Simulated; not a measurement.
```
SiRh
1.0
    1.53208    -4.45337     0.00000
    1.53208     4.45337     0.00000
    0.00000     0.00000     3.98005
Si Rh
2 2
Direct
  0.58918   0.41082   0.75000
  0.41082   0.58918   0.25000
  0.85968   0.14032   0.75000
  0.14032   0.85968   0.25000
```

Task: Give the reciprocal lattice vectors (with 2π) and the volume of the Brillouin zone.

Result: rows in 1/Å:
```
 2.0505  -0.7054   0.0000
 2.0505   0.7054   0.0000
 0.0000   0.0000   1.5787
```

Zone volume 4.567 Å⁻³.

Task: How many irreducible k-points remain of a Γ-centred 16×16×12 mesh, with time reversal?

Result: 511 of 3072.

Relaxed structure: PBE, not spin-polarised, no dispersion term. The cell is a decorated prototype, which may or may not be a known phase. By spglib and pymatgen, symprec 0.01 Å.
